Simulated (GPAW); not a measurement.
# Band edges of 7 1T chalcogenide and oxide monolayers below the vacuum level

Where do the band edges of these layers lie against the vacuum, how would they line up in contact, and how far do functional and basis move them?

How it was computed: GPAW 26.7.0 with PAW setups. Cells and atoms relaxed with plane waves and PBE; single points at that geometry with a dipole layer: plane waves (PBE, LDA) and dzp orbitals (PBE). IE and EA are the highest filled and lowest empty Kohn-Sham levels on the mesh below the vacuum level of the upper face; the step is the upper less the lower vacuum level.

The runs side by side:

| layer | a (Å) | IE | EA | IE LDA | EA LDA | IE dzp | step |
| --- | --- | --- | --- | --- | --- | --- | --- |
| 1T-NiO2 | 2.799 | 8.16 | 6.80 | 8.43 | 7.19 | 8.25 | −0.01 |
| 1T-MnO2 | 2.852 | 7.76 | 6.66 | 7.92 | 7.22 | 7.89 | 0.00 |
| 1T-HfS2 | 3.653 | 6.43 | 5.09 | 6.58 | 5.40 | 6.42 | 0.00 |
| 1T-PtSSe | 3.660 | 6.36 | 4.87 | 6.55 | 5.14 | 6.36 | +0.73 |
| 1T-SnSe2 | 3.864 | 6.05 | 5.20 | 6.26 | 5.54 | 5.88 | 0.00 |
| 1T-SiSSe | 3.410 | 6.02 | 5.25 | 6.23 | 5.57 | 5.85 | +0.34 |
| 1T-PtTe2 | 4.014 | 4.77 | 4.04 | 5.03 | 4.34 | 4.65 | +0.01 |

**Reading.** The ionisation energy runs from 8.16 eV (1T-NiO2) to 4.77 eV (1T-PtTe2), and the gap on the mesh, IE − EA, from 0.73 eV (1T-PtTe2) to 1.49 eV (1T-PtSSe). LDA changes IE by +0.15 to +0.27 eV and the gap by −0.40 to −0.04 eV; the orbital basis changes IE by −0.17 to +0.13 eV. By Anderson's rule, 1T-NiO2 beside 1T-PtTe2 has a valence offset of 8.16 − 4.77 = 3.39 eV and a conduction offset of 6.80 − 4.04 = 2.76 eV, a broken (type III) line-up. 1T-PtSSe and 1T-SiSSe have unlike faces, so from the lower face the PBE values of IE and EA equal the listed ones less the step.

What the numbers leave out: Energies are in eV, PBE unless marked. Semilocal gaps are too small, edges off the mesh are missed, and spin-orbit coupling is left out; stability of the layers wasn't tested. Anderson's rule ignores the charge that moves at a real contact. Layers with unlike faces were relaxed with their cell in a fully periodic cell without the dipole layer, so their atoms felt a small spurious field.

Wall times in the study that this comes from, which may hold more runs than are used here (GPAW, 3 atoms), on shared hosts:

| run | level | formula | k-mesh | cutoff | basis | hardware | runs | wall time |
| --- | --- | --- | --- | --- | --- | --- | --- | --- |
| relaxation | PBE | various | 9×9 to 12×12 | 600 eV | – | 1 thread of Arm Neoverse V2 | 5 | 2.7 to 6.7 min each |
| whole script | PBE | various | 9×9 to 12×12 | various | various | 1 thread of Arm Neoverse V2 | 10 | 10 to 35 s each |
| whole script | LDA | various | 9×9 to 12×12 | 400 eV to 500 eV | – | 1 thread of Arm Neoverse V2 | 5 | 9.8 to 22 s each |
| relaxation | PBE, spin-polarised | MnO2 | 12×12 | 600 eV | – | 1 thread of Arm Neoverse V1 | 1 | 6.4 min |
| whole script | PBE, spin-polarised | MnO2 | 12×12 | various | various | 1 thread of Arm Neoverse V1 | 2 | 62 to 90 s each |
| whole script | LDA, spin-polarised | MnO2 | 12×12 | 500 eV | – | 1 thread of Arm Neoverse V1 | 1 | 58 s |
| relaxation | PBE | PtSeS | 9×9 | 600 eV | – | 1 thread of Intel Xeon at 2.60GHz (Ice Lake) | 1 | 6.4 min |
| whole script | PBE | PtSeS | 9×9 | various | various | 1 thread of Intel Xeon at 2.60GHz (Ice Lake) | 2 | 23 to 46 s each |
| whole script | LDA | PtSeS | 9×9 | 400 eV | – | 1 thread of Intel Xeon at 2.60GHz (Ice Lake) | 1 | 21 s |
